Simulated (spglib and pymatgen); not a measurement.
## BaIrO3 structure problem

An unreduced description of a crystal follows.

```
BaIrO3
1.0
   -1.44797     0.46130     5.59145
    3.42178    14.24572     5.96641
  -10.11735   -11.76773     1.12782
Ba Ir O
6 6 18
Cartesian
 -5.86677  -5.31061   4.47804
  0.49638  10.25454   8.18994
 -4.95408   4.55295   7.14114
 -3.41355   1.57307   4.74102
 -6.35493   0.25364   6.99553
 -0.90447   5.95523   8.04432
 -8.50860  -5.84137   6.81012
 -4.64016  -1.86877   4.60953
 -0.77172   2.10383   2.40893
 -3.65326   5.48474  10.38846
 -1.60123  -0.60524   2.30426
 -7.67909  -3.13230   6.91480
 -8.44683  -4.32261   5.40948
-10.95084 -11.18266   4.93740
 -6.89392   0.37842   9.66691
 -3.12442  -1.60472   3.26995
 -3.28896   6.82006   8.88528
 -9.04465  -8.81387   3.89337
 -3.26983   3.89535   9.18398
  1.03538  10.12976   5.51856
 -2.56959   3.68812   6.30019
 -3.56613  -0.86364   6.02781
 -6.15591  -2.13282   5.94911
 -9.13243  -4.23250   7.86770
 -0.23567   5.07633   5.32569
-10.26525 -11.27277   2.47918
 -4.00132   1.61767   7.60194
 -5.27901  -5.35521   1.61712
 -5.71419  -2.87390   3.19125
 -4.03669   7.07413  11.59294
```

Question: What is the symmetry of this crystal? Give space group, standard cell and sites.

Answer: Monoclinic, point group 2/m, Pearson symbol mS60; the primitive cell holds 30 atoms. Sites, in one of the equivalent choices of origin:

Space group C2/c (No. 15); a = 5.8192 Å, b = 10.0216 Å, c = 14.6241 Å, α = 90.00°, β = 91.89°, γ = 90.00°

```csv
atom,site,symmetry,x,y,z
Ba,4e,2,0.0000,0.0039,0.7500
Ba,8f,1,0.0099,0.3333,0.0955
Ir,4a,-1,0.0000,0.0000,0.0000
Ir,8f,1,0.0107,0.6648,0.1533
O,8f,1,0.1998,0.0898,0.4068
O,8f,1,0.0513,0.1509,0.5924
O,8f,1,0.2830,0.0965,0.0529
O,4e,2,0.0000,0.5147,0.2500
O,8f,1,0.2786,0.2346,0.2416
```

The structure is the DFT-relaxed one (GGA, GGA+U or r2SCAN) of Materials Project entry mp-4307. Analysis: spglib and pymatgen, 0.01 Å.
